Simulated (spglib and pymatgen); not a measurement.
Space group P-62m (No. 189); a = 12.578 Å, b = 12.578 Å, c = 4.017 Å, α = 90.00°, β = 90.00°, γ = 120.00°

| atom | site | symmetry | x | y | z |
|---|---|---|---|---|---|
| Pr | 3g | m2m | 0.1841 | 0.1841 | 0.5000 |
| Pr | 2c | -6.. | 0.3333 | 0.6667 | 0.0000 |
| P | 3f | m2m | 0.0000 | 0.1887 | 0.0000 |
| P | 6k | m.. | 0.1714 | 0.4751 | 0.5000 |
| P | 3f | m2m | 0.0000 | 0.6243 | 0.0000 |
| Ru | 3f | m2m | 0.0000 | 0.4452 | 0.0000 |
| Ru | 3g | m2m | 0.7144 | 0.7144 | 0.5000 |
| Ru | 6j | m.. | 0.1847 | 0.3789 | 0.0000 |
| Ru | 6k | m.. | 0.1239 | 0.6319 | 0.5000 |
| Ru | 1a | -62m | 0.0000 | 0.0000 | 0.0000 |

Problem. List all atoms of the conventional cell.

Solution. 36 atoms, in fractional coordinates:

| atom | x | y | z |
|---|---|---|---|
| Pr | 0.0000 | 0.8159 | 0.5000 |
| Pr | 0.1841 | 0.1841 | 0.5000 |
| Pr | 0.8159 | 0.0000 | 0.5000 |
| Pr | 0.3333 | 0.6667 | 0.0000 |
| Pr | 0.6667 | 0.3333 | 0.0000 |
| P | 0.0000 | 0.1887 | 0.0000 |
| P | 0.1887 | 0.0000 | 0.0000 |
| P | 0.8113 | 0.8113 | 0.0000 |
| P | 0.1714 | 0.4751 | 0.5000 |
| P | 0.3037 | 0.8286 | 0.5000 |
| P | 0.4751 | 0.1714 | 0.5000 |
| P | 0.5249 | 0.6963 | 0.5000 |
| P | 0.6963 | 0.5249 | 0.5000 |
| P | 0.8286 | 0.3037 | 0.5000 |
| P | 0.0000 | 0.6243 | 0.0000 |
| P | 0.3757 | 0.3757 | 0.0000 |
| P | 0.6243 | 0.0000 | 0.0000 |
| Ru | 0.0000 | 0.4452 | 0.0000 |
| Ru | 0.4452 | 0.0000 | 0.0000 |
| Ru | 0.5548 | 0.5548 | 0.0000 |
| Ru | 0.0000 | 0.2856 | 0.5000 |
| Ru | 0.2856 | 0.0000 | 0.5000 |
| Ru | 0.7144 | 0.7144 | 0.5000 |
| Ru | 0.1847 | 0.3789 | 0.0000 |
| Ru | 0.1942 | 0.8153 | 0.0000 |
| Ru | 0.3789 | 0.1847 | 0.0000 |
| Ru | 0.6211 | 0.8058 | 0.0000 |
| Ru | 0.8058 | 0.6211 | 0.0000 |
| Ru | 0.8153 | 0.1942 | 0.0000 |
| Ru | 0.1239 | 0.6319 | 0.5000 |
| Ru | 0.3681 | 0.4920 | 0.5000 |
| Ru | 0.4920 | 0.3681 | 0.5000 |
| Ru | 0.5080 | 0.8761 | 0.5000 |
| Ru | 0.6319 | 0.1239 | 0.5000 |
| Ru | 0.8761 | 0.5080 | 0.5000 |
| Ru | 0.0000 | 0.0000 | 0.0000 |

Structure: Materials Project mp-1205135, relaxed with DFT. Analysis: spglib and pymatgen, 0.01 Å.
